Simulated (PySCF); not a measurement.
Gas-phase reaction: (CH₃)₂SiH₂ → SiH₃ + H₂ + C₂H₃ (vinyl)

Energies from PySCF, thermal terms from the rigid-rotor harmonic-oscillator model, ideal gas at 1 bar. † marks an energy on the PBE0/def2-TZVP geometry and frequencies; other levels use their own. 6-31G* has spherical d functions here. Open shells (unrestricted): SiH₃ (multiplicity 2), C₂H₃ (vinyl) (multiplicity 2); the rest are closed-shell singlets. B3LYP is the form with VWN-RPA correlation. The harmonic model lacks anharmonicity and excited electronic states, which grow with temperature; levels with a mode under 35 cm⁻¹ are left out. Internal rotation in (CH₃)₂SiH₂ is treated as a harmonic vibration of one conformer, which makes the entropy rough.

```tsv
level	ΔE electronic, kJ	ΔH°(298 K), kJ	ΔS°(298 K), J/K	ΔG°(600 K), kJ
B3LYP/6-31G*	602	555	283	383
B3LYP/def2-TZVP†	590	544	284	372
PBE/def2-TZVP†	607	561	284	389
PBE0/def2-SVP†	632	586	284	414
PBE0/def2-TZVP	624	578	284	406
ωB97M-V/def2-TZVP†	640	594	284	422
ωB97X-V/def2-TZVP†	644	598	284	426
```
ΔH° is lowest at B3LYP/def2-TZVP† and highest at ωB97X-V/def2-TZVP†. No reference value is set beside these.
